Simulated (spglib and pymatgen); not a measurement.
Space group I4/mcm (No. 140); a = b = 5.4755 Å, c = 10.2901 Å, α = β = γ = 90.00°

```tsv
atom	site	symmetry	x	y	z
Fe	16l	..m	0.3340	0.1660	0.1369
Co	4c	4/m..	0.0000	0.0000	0.0000
Si	4a	422	0.0000	0.0000	0.2500
B	8h	m.2m	0.1210	0.3790	0.0000
```

All Co atoms are moved by 0.15 Å along [010], the rest is kept.

Q: Which space group has the crystal after this change?

A: Orthorhombic, point group mm2 (order 4, from 16), Pearson symbol oI32. Sites in one of the equivalent settings:

Space group Ima2 (No. 46); a = 10.290 Å, b = c = 5.475 Å, α = β = γ = 90.00°

```csv
atom,site,symmetry,x,y,z
Fe,8c,1,0.1131,0.3340,0.0840
Fe,8c,1,0.1131,0.6660,0.4160
Co,4b,m..,0.2500,0.0000,0.2226
Si,4a,..2,0.0000,0.0000,0.2500
B,4b,m..,0.2500,0.3790,0.3710
B,4b,m..,0.2500,0.6210,0.1290
```

The structure is the DFT-relaxed one (GGA, GGA+U or r2SCAN) of Materials Project entry mp-1105487. Analysis: spglib and pymatgen, 0.01 Å.
